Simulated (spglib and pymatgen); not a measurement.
## Mn$_{2}$V$_{2}$O$_{7}$: one structure

```yaml
crystal:
  lattice:
    - [3.28520, -4.48142, 0.00000]
    - [3.28520, 4.48142, 0.00000]
    - [-1.08633, 0.00000, 4.97763]
  atoms:
    - { symbol: Mn, position: [0.68619, 0.31381, 0.50000] }
    - { symbol: Mn, position: [0.31119, 0.68881, 0.50000] }
    - { symbol: V, position: [0.24093, 0.24637, 0.89699] }
    - { symbol: V, position: [0.75363, 0.75907, 0.10301] }
    - { symbol: O, position: [0.99257, 0.00743, 0.00000] }
    - { symbol: O, position: [0.60354, 0.93248, 0.29535] }
    - { symbol: O, position: [0.06752, 0.39646, 0.70465] }
    - { symbol: O, position: [0.93220, 0.61202, 0.29087] }
    - { symbol: O, position: [0.38798, 0.06780, 0.70913] }
    - { symbol: O, position: [0.58090, 0.58264, 0.78237] }
    - { symbol: O, position: [0.41736, 0.41910, 0.21763] }
```

Problem. Compute the reciprocal basis b1, b2, b3 (a_i·b_j = 2π δ_ij).

Solution. rows in 1/Å:
```
 0.9563  -0.7010   0.2087
 0.9563   0.7010   0.2087
 0.0000   0.0000   1.2623
```

Zone volume 1.692 Å⁻³.

Problem. How many irreducible k-points remain of a Γ-centred 5×5×5 mesh, with time reversal?

Solution. 39 of 125.

Coordinates from mp-1221818 of the Materials Project (computed, not measured). Worked out with spglib and pymatgen to 0.01 Å.
